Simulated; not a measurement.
A set of cells, compared by their volume per atom.

Cell A: Cu (diamond, Fd-3m), 2 atoms in the cell; this is a structure built by hand that this text hasn't matched to a measured one; spin state with PBE: run without spin, k-point mesh 20×20×20 on the run's own vectors.
```yaml
crystal:
  lattice:
    - [0.00000, 2.67500, 2.67500]
    - [2.67500, 0.00000, 2.67500]
    - [2.67500, 2.67500, 0.00000]
  atoms:
    - { symbol: Cu, position: [0.00000, 0.00000, 0.00000] }
    - { symbol: Cu, position: [0.25000, 0.25000, 0.25000] }
```

Cell B: Cu (simple cubic, Pm-3m), 1 atom in the cell; this is a structure built by hand that this text hasn't matched to a measured one; spin state with PBE: run without spin, k-point mesh 24×24×24 on the run's own vectors.
```
CELL_PARAMETERS angstrom
      2.40599     0.00000     0.00000
      0.00000     2.40599     0.00000
      0.00000     0.00000     2.40599
ATOMIC_POSITIONS crystal
  Cu 0.00000 0.00000 0.00000
```

Cell C: Cu (bcc, Im-3m), 1 atom in the cell; this is a structure built by hand that this text hasn't matched to a measured one; spin state with PBE: run without spin, k-point mesh 30×30×30 on the run's own vectors.
```xyz
1
Lattice="-1.4422 1.4422 1.4422 1.4422 -1.4422 1.4422 1.4422 1.4422 -1.4422" Properties=species:S:1:pos:R:3 pbc="T T T"
Cu     0.0000     0.0000     0.0000
```

Cell D: Cu (hcp, P6₃/mmc), 2 atoms in the cell; this is a structure built by hand that this text hasn't matched to a measured one; spin state with PBE: run without spin, k-point mesh 30×30×14 on the run's own vectors.
```
CELL_PARAMETERS angstrom
      2.56238     0.00000     0.00000
     -1.28119     2.21909     0.00000
      0.00000     0.00000     4.20820
ATOMIC_POSITIONS crystal
  Cu 0.33333 0.66667 0.75000
  Cu 0.66667 0.33333 0.25000
```

Computed with an electronic-structure code (plane waves, PAW), its PAW set soft_1. Each column's cells are at rest at that level. The structures are the rest points that the relaxations reached, not proven lowest. The meshes named are those of the closing points.

Values (Å³):

```json
[
 {"system": "A", "PBE": "19.14"},
 {"system": "B", "PBE": "13.93"},
 {"system": "C", "PBE": "12.00"},
 {"system": "D", "PBE": "11.96"}
]
```

With PBE the value is lowest for D and highest for A.

The program is a quantum-chemistry and plane-wave code.
